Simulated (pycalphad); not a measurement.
## Phase fractions of Al-77Zn (at.%)

Source of the numbers: pycalphad with the COST 507 light-alloy database (1999); pressure 1 atm. These are 1990s assessments: newer ones move some temperatures and phases. Phase fractions are per mole of atoms. Diffusion is slow at the low end, where real alloys seldom reach equilibrium.

| T (K) | LIQUID | FCC_A1 | HCP_ZN |
|---|---|---|---|
| 750 | 1.000 | - | - |
| 700 | 0.937 | 0.063 | - |
| 650 | - | 0.669 | 0.331 |
| 600 | - | 0.617 | 0.383 |
| 550 | - | 0.254 | 0.746 |
| 500 | - | 0.242 | 0.758 |
| 450 | - | 0.237 | 0.763 |
| 400 | - | 0.235 | 0.765 |
| 350 | - | 0.233 | 0.767 |

FCC_A1 is fcc; HCP_ZN is hcp (Zn).
